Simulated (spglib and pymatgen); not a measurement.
Space group I4 (No. 79); a = 13.085 Å, b = 13.085 Å, c = 7.114 Å, α = 90.00°, β = 90.00°, γ = 90.00°

```tsv
atom	site	symmetry	x	y	z
Sb	8c	1	0.4536	0.2810	0.4868
Cl	8c	1	0.1427	0.4387	0.4696
Cl	8c	1	0.0397	0.1946	0.3067
Cl	8c	1	0.2980	0.2006	0.4735
F	8c	1	0.1196	0.0776	0.9791
F	8c	1	0.0415	0.1942	0.7264
```

Q: Expand the sites to the full conventional cell.

A: 48 atoms, in fractional coordinates:

```csv
atom,x,y,z
Sb,0.0464,0.2190,0.9868
Sb,0.2190,0.9536,0.9868
Sb,0.2810,0.5464,0.4868
Sb,0.4536,0.2810,0.4868
Sb,0.5464,0.7190,0.4868
Sb,0.7190,0.4536,0.4868
Sb,0.7810,0.0464,0.9868
Sb,0.9536,0.7810,0.9868
Cl,0.0613,0.6427,0.9696
Cl,0.1427,0.4387,0.4696
Cl,0.3573,0.0613,0.9696
Cl,0.4387,0.8573,0.4696
Cl,0.5613,0.1427,0.4696
Cl,0.6427,0.9387,0.9696
Cl,0.8573,0.5613,0.4696
Cl,0.9387,0.3573,0.9696
Cl,0.0397,0.1946,0.3067
Cl,0.1946,0.9603,0.3067
Cl,0.3054,0.5397,0.8067
Cl,0.4603,0.3054,0.8067
Cl,0.5397,0.6946,0.8067
Cl,0.6946,0.4603,0.8067
Cl,0.8054,0.0397,0.3067
Cl,0.9603,0.8054,0.3067
Cl,0.2006,0.7020,0.4735
Cl,0.2020,0.2994,0.9735
Cl,0.2980,0.2006,0.4735
Cl,0.2994,0.7980,0.9735
Cl,0.7006,0.2020,0.9735
Cl,0.7020,0.7994,0.4735
Cl,0.7980,0.7006,0.9735
Cl,0.7994,0.2980,0.4735
F,0.0776,0.8804,0.9791
F,0.1196,0.0776,0.9791
F,0.3804,0.4224,0.4791
F,0.4224,0.6196,0.4791
F,0.5776,0.3804,0.4791
F,0.6196,0.5776,0.4791
F,0.8804,0.9224,0.9791
F,0.9224,0.1196,0.9791
F,0.0415,0.1942,0.7264
F,0.1942,0.9585,0.7264
F,0.3058,0.5415,0.2264
F,0.4585,0.3058,0.2264
F,0.5415,0.6942,0.2264
F,0.6942,0.4585,0.2264
F,0.8058,0.0415,0.7264
F,0.9585,0.8058,0.7264
```

Structure: Materials Project mp-560748, relaxed with DFT. Analysis: spglib and pymatgen, 0.01 Å.
